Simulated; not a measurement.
Subject: the energy of one form of FeBiO3 over another. The value is E(A) − E(B), in meV per atom.

A: FeBiO3 (P4mm), 10 atoms in the cell; this is a structure built by hand that this text hasn't matched to a measured one; spin state with PBE: moments up on 1 and down on 1 atoms, net moment 0.0 μB a cell, k-point mesh 10×10×10 on the run's own vectors.
```
CELL_PARAMETERS angstrom
      5.28558     0.00000     0.00000
      0.00000     5.28558     0.00000
     -2.64279    -2.64279     4.87084
ATOMIC_POSITIONS crystal
  Fe 0.25586 0.25586 0.51172
  Bi 0.96940 0.46940 0.93879
  O  0.06680 0.06680 0.13360
  O  0.07747 0.57747 0.65494
  O  0.07747 0.07747 0.65494
  Fe 0.75586 0.75586 0.51172
  Bi 0.46940 0.96940 0.93879
  O  0.56680 0.56680 0.13360
  O  0.57747 0.07747 0.65494
  O  0.57747 0.57747 0.65494
```
Directions of the spins with PBE, in the order of the atoms (0 for none): + 0 0 0 0 - 0 0 0 0.

B: FeBiO3 (R3c), 10 atoms in the cell; spin state with PBE: moments up on 1 and down on 1 atoms, net moment 0.0 μB a cell, k-point mesh 8×8×8 on the run's own vectors.
```yaml
crystal:
  lattice:
    - [-2.81022, 4.86745, 0.00000]
    - [-5.62045, 0.00000, 0.00000]
    - [-2.81022, 1.62248, 4.67831]
  atoms:
    - { symbol: Fe, position: [0.22275, 0.22275, 0.33176] }
    - { symbol: Fe, position: [0.72275, 0.72275, 0.83176] }
    - { symbol: Bi, position: [0.50001, 0.50001, 0.49997] }
    - { symbol: Bi, position: [0.00001, 0.00001, 0.99997] }
    - { symbol: O, position: [0.88688, 0.03184, 0.64582] }
    - { symbol: O, position: [0.03184, 0.43546, 0.64582] }
    - { symbol: O, position: [0.43546, 0.88688, 0.64582] }
    - { symbol: O, position: [0.38688, 0.93546, 0.14582] }
    - { symbol: O, position: [0.53184, 0.38688, 0.14582] }
    - { symbol: O, position: [0.93546, 0.53184, 0.14582] }
```
Directions of the spins with PBE, in the order of the atoms (0 for none): + - 0 0 0 0 0 0 0 0.

All numbers come from an electronic-structure code, plane waves with PAW, its PAW set soft_1, cutoff 420 eV. The structures are at rest with PBE; other levels are single points on them. Neutral cells; Fermi-Dirac smearing of at most 0.05 eV in the solids, energies taken to zero width. The lattices are those relaxed with PBE, so at other levels the solids can be strained. Space groups of crystals are read within 0.01 Å. No zero-point or thermal terms. No structure search was made; lower ones may exist. Spin-orbit coupling is left out. The d electrons get no Hubbard U. Spin states are those reached from the starting moments, not proven ground states. The spin orders are those of the cells' starts and needn't be alike or lowest, so part of the difference is magnetic.

Question: Estimate the value that PBEsol returns for this input.

Answer: 14 meV/atom for A less B, so FeBiO3 (R3c) (B) lies lower.
